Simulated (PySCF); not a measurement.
Gas-phase reaction: SnH₂Cl₂ + HCl + 2 SnCl₃ = 3 SnHCl₃

Computed with PySCF and rigid-rotor harmonic-oscillator thermochemistry at 1 bar. † marks an energy on the PBE0/def2-TZVP geometry and frequencies. CCSD(T) freezes the core. Open shells (unrestricted): SnCl₃ (multiplicity 2); the rest are closed-shell singlets. B3LYP is the form with VWN-RPA correlation. Sn: scalar-relativistic def2 core potential, no spin-orbit coupling. SnH₂Cl₂, SnCl₃, SnHCl₃: computed as isolated molecules; such fragments, hydroxides, amides, oligomers or adducts are transient or little studied in the gas. CCSD(T) isn't extrapolated to the basis-set limit. The harmonic model lacks anharmonicity and excited electronic states, which grow with temperature; levels with a mode under 35 cm⁻¹ are left out. Soft modes under 120 cm⁻¹ make the harmonic entropy rough for SnH₂Cl₂, SnCl₃, SnHCl₃.

```
level              ΔE electronic, kJ  ΔH°(298 K), kJ  ΔS°(298 K), J/K  ΔG°(1200 K), kJ
-----------------  -----------------  --------------  ---------------  ---------------
B3LYP/def2-TZVP†                -172            -170             -167               24
CCSD(T)/def2-SVP†               -222            -220             -167              -26
HF/def2-TZVP†                   -182            -181             -167               14
PBE0/def2-SVP†                  -196            -194             -167                0
r2SCAN/def2-TZVP†               -195            -193             -167                2
LDA/def2-TZVP†                  -214            -212             -167              -18
```
ΔH° is lowest at CCSD(T)/def2-SVP† and highest at B3LYP/def2-TZVP†. No reference value is set beside these.
